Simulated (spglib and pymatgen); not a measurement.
Given:

```yaml
crystal:
  lattice:
    - [-2.01519, 2.01519, 4.98048]
    - [2.01519, -2.01519, 4.98048]
    - [2.01519, 2.01519, -4.98048]
  atoms:
    - { symbol: La, position: [0.00000, 0.00000, 0.00000] }
    - { symbol: Co, position: [0.75000, 0.25000, 0.50000] }
    - { symbol: Co, position: [0.25000, 0.75000, 0.50000] }
    - { symbol: Si, position: [0.64367, 0.64367, 0.00000] }
    - { symbol: Si, position: [0.35633, 0.35633, 0.00000] }
```

### Question
Reduce this cell to its standard setting and name the space group.

### Answer
Tetragonal, point group 4/mmm, Pearson symbol tI10; the primitive cell holds 5 atoms. Sites, in one of the equivalent choices of origin:

Space group I4/mmm (No. 139); a = b = 4.0304 Å, c = 9.9610 Å, α = β = γ = 90.00°

| atom | site | symmetry | x | y | z |
|---|---|---|---|---|---|
| La | 2a | 4/mmm | 0.0000 | 0.0000 | 0.0000 |
| Co | 4d | -4m2 | 0.0000 | 0.5000 | 0.2500 |
| Si | 4e | 4mm | 0.0000 | 0.0000 | 0.3563 |

Coordinates from mp-5526 of the Materials Project (computed, not measured). (spglib and pymatgen; tolerance 0.01 Å.)
